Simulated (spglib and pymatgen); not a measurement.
**LuGePd₂ in Pnma**

Space group Pnma (No. 62); a = 7.188 Å, b = 7.084 Å, c = 5.512 Å, α = β = γ = 90.00°

```json
[
 {"atom": "Lu", "site": "4c", "symmetry": ".m.", "x": "0.0256", "y": "0.2500", "z": "0.1452"},
 {"atom": "Ge", "site": "4c", "symmetry": ".m.", "x": "0.1192", "y": "0.7500", "z": "0.3581"},
 {"atom": "Pd", "site": "8d", "symmetry": "1", "x": "0.1858", "y": "0.0508", "z": "0.5846"}
]
```

Question: Generate every atomic position in the conventional cell.

Answer: 16 atoms, in fractional coordinates:

```
atom       x       y       z
----  ------  ------  ------
Lu    0.0256  0.2500  0.1452
Lu    0.4744  0.7500  0.6452
Lu    0.5256  0.2500  0.3548
Lu    0.9744  0.7500  0.8548
Ge    0.1192  0.7500  0.3581
Ge    0.3808  0.2500  0.8581
Ge    0.6192  0.7500  0.1419
Ge    0.8808  0.2500  0.6419
Pd    0.1858  0.0508  0.5846
Pd    0.1858  0.4492  0.5846
Pd    0.3142  0.5508  0.0846
Pd    0.3142  0.9492  0.0846
Pd    0.6858  0.0508  0.9154
Pd    0.6858  0.4492  0.9154
Pd    0.8142  0.5508  0.4154
Pd    0.8142  0.9492  0.4154
```

Coordinates from mp-1189057 of the Materials Project (computed, not measured). Worked out with spglib and pymatgen to 0.01 Å.
